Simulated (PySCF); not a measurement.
Gas-phase reaction: As2 + 2 H2 → 2 AsH2

Energies from PySCF, thermal terms from the rigid-rotor harmonic-oscillator model, ideal gas at 1 bar. † marks an energy on the PBE0/def2-TZVP geometry and frequencies; other levels use their own. MP2 freezes the core. 6-31G* has spherical d functions here. Open shells (unrestricted): AsH2 (multiplicity 2); the rest are closed-shell singlets. B3LYP is the form with VWN-RPA correlation. As: all electrons, no relativistic terms. AsH2: computed as isolated molecules; such fragments, hydroxides, amides, oligomers or adducts are transient or little studied in the gas. MP2 isn't extrapolated to the basis-set limit; its ΔH°(298 K) is 129.2 kJ in def2-SVP and 149.2 kJ in def2-TZVPP. The harmonic model lacks anharmonicity and excited electronic states, which grow with temperature; levels with a mode under 35 cm⁻¹ are left out.

ΔH° and ΔS° at 298 K: B3LYP/def2-TZVP† 104 kJ, -51 J/K; HF/6-31G* -32 kJ, -50 J/K; HF/def2-TZVP† -27 kJ, -51 J/K; MP2/def2-SVP† 129 kJ, -51 J/K.

**Question.** With the heat capacities included, give log10 K (1 bar) at 600, 1000, 1200, 1400, 1800 K from B3LYP/def2-TZVP†, HF/6-31G*, HF/def2-TZVP†, MP2/def2-SVP†.

**Answer.** 
```json
[
 {"T (K)": "600", "B3LYP/def2-TZVP†": "-11.9", "HF/6-31G*": "0.0", "HF/def2-TZVP†": "-0.5", "MP2/def2-SVP†": "-14.1"},
 {"T (K)": "1000", "B3LYP/def2-TZVP†": "-8.5", "HF/6-31G*": "-1.4", "HF/def2-TZVP†": "-1.7", "MP2/def2-SVP†": "-9.8"},
 {"T (K)": "1200", "B3LYP/def2-TZVP†": "-7.7", "HF/6-31G*": "-1.8", "HF/def2-TZVP†": "-2.0", "MP2/def2-SVP†": "-8.8"},
 {"T (K)": "1400", "B3LYP/def2-TZVP†": "-7.1", "HF/6-31G*": "-2.0", "HF/def2-TZVP†": "-2.2", "MP2/def2-SVP†": "-8.0"},
 {"T (K)": "1800", "B3LYP/def2-TZVP†": "-6.3", "HF/6-31G*": "-2.4", "HF/def2-TZVP†": "-2.5", "MP2/def2-SVP†": "-7.0"}
]
```
